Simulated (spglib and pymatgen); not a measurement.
Pr(CoP$_{3}$)$_{4}$: cubic, a = 7.8250 Å, b = 7.8250 Å, c = 7.8250 Å, α = 90.00°, β = 90.00°, γ = 90.00°.

Q: Compute d for (-1 2 -1) and (3 -2 0) and their interplanar angle.

A: d(-1 2 -1) = 3.195 Å, d(3 -2 0) = 2.170 Å, angle between normals 142.4°; both lie in the zone [-2 -3 -4].

Q: Compute d for (031) and (-1 2 2) and their interplanar angle.

A: d(031) = 2.474 Å, d(-1 2 2) = 2.608 Å, angle between normals 32.5°; both lie in the zone [4 -1 3].

Q: Give the spacings of the planes (0 -1 2) and (-1 -1 2) and the angle between them.

A: d(0 -1 2) = 3.499 Å, d(-1 -1 2) = 3.195 Å, angle between normals 24.1°; both lie in the zone [0 -2 -1].

Structure: Materials Project mp-1105673, relaxed with DFT. Analysis: spglib and pymatgen, 0.01 Å.
